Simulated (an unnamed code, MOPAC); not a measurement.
Species: Be3, charge 0, multiplicity 1. SMILES: [Be]1[Be][Be]1

Atoms: Be1, Be2, Be3. Bonds: Be1-Be2, Be1-Be3, Be2-Be3.

Bond lengths (Å) and angles (degrees) optimised at PM6 with MOPAC; HF/STO-3G with the unnamed code; HF/3-21G with the unnamed code; MP2/6-31G* with the unnamed code, each started from the B3LYP-D3(BJ)/def2-TZVP structure (unnamed code) of the last column. A row stands for all coordinates that are equal there. 6-31G* holds six Cartesian d functions. No wavenumbers were computed at PM6, HF/STO-3G, MP2/6-31G*, so these may be saddle points.

```csv
coordinate,PM6,HF/STO-3G,HF/3-21G,MP2/6-31G*,B3LYP-D3(BJ)/def2-TZVP
Be1-Be2,1.000,2.069,2.243,2.224,2.188
Be2-Be1-Be3,60.0,60.0,60.0,60.0,60.0
```

Mean signed difference of all 3 bond lengths from B3LYP-D3(BJ)/def2-TZVP: PM6 -1.187 Å, HF/STO-3G -0.119 Å, HF/3-21G 0.055 Å, MP2/6-31G* 0.036 Å.
